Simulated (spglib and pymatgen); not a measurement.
Simulated powder pattern, Fe Kα, λ = 1.93735 Å (kinematic, ideal powder, no thermal factors, no anomalous dispersion; the 14 strongest lines at most, above 1 %, up to 2θ = 90°):

| 2θ (°) | I/Imax (%) |
|---|---|
| 34.15 | 64 |
| 35.20 | 100 |
| 35.39 | 93 |
| 37.27 | 44 |
| 42.71 | 24 |
| 43.41 | 19 |
| 45.30 | 17 |
| 49.85 | 56 |
| 50.00 | 54 |
| 50.78 | 80 |
| 60.60 | 12 |
| 62.61 | 37 |
| 73.83 | 13 |
| 74.42 | 12 |

Problem. Pick the candidate that matches the pattern.
A) SrNi5As3, Cmcm (No. 63), a = 3.7336 Å, b = 12.1398 Å, c = 11.8471 Å, α = β = γ = 90.00°
B) Sr3AlSb3, Cmce (No. 64), a = 20.5713 Å, b = 6.9470 Å, c = 13.6029 Å, α = β = γ = 90.00°
C) Sr(AlCl4)2, P2/c (No. 13), a = 7.2975 Å, b = 7.0215 Å, c = 12.6884 Å, α = γ = 90.00°, β = 94.45°
D) Sr3AlAs3, Cmce (No. 64), a = 19.2209 Å, b = 6.5988 Å, c = 12.7479 Å, α = β = γ = 90.00°

Solution. D, Sr3AlAs3, Cmce (No. 64), a = 19.2209 Å, b = 6.5988 Å, c = 12.7479 Å, α = β = γ = 90.00°

Other candidates: SrNi5As3, DFT-relaxed, Materials Project mp-17396; Sr(AlCl4)2, DFT-relaxed, Materials Project mp-628726; Sr3AlSb3, DFT-relaxed, Materials Project mp-17667.

Coordinates from mp-1192533 of the Materials Project (computed, not measured). (spglib and pymatgen; tolerance 0.01 Å.)
